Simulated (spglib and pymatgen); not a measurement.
Space group Cmcm (No. 63); a = 10.967 Å, b = 7.500 Å, c = 7.675 Å, α = β = γ = 90.00°

```tsv
atom	site	symmetry	x	y	z
Nd	4a	2/m..	0.0000	0.0000	0.0000
Nd	8g	..m	0.2267	0.2958	0.2500
Ta	4b	2/m..	0.0000	0.5000	0.0000
O	4c	m2m	0.0000	0.4308	0.2500
O	16h	1	0.3738	0.1873	0.0347
O	8g	..m	0.1311	0.0230	0.2500
```

Task: Do the factor-group analysis of the Γ-point phonons.

Result: Point group mmm, 22 atoms in the primitive cell, 66 modes. Γ = 8Ag + 8B1g + 5B2g + 6B3g + 7Au + 10B1u + 12B2u + 10B3u. Acoustic: B1u + B2u + B3u. IR active: 9B1u + 11B2u + 9B3u. Raman active: 8Ag + 8B1g + 5B2g + 6B3g. Silent: 7Au. (Labels as in phonopy's character tables, standard setting.)

Coordinates from mp-1192039 of the Materials Project (computed, not measured). Analysis: spglib and pymatgen, 0.01 Å.
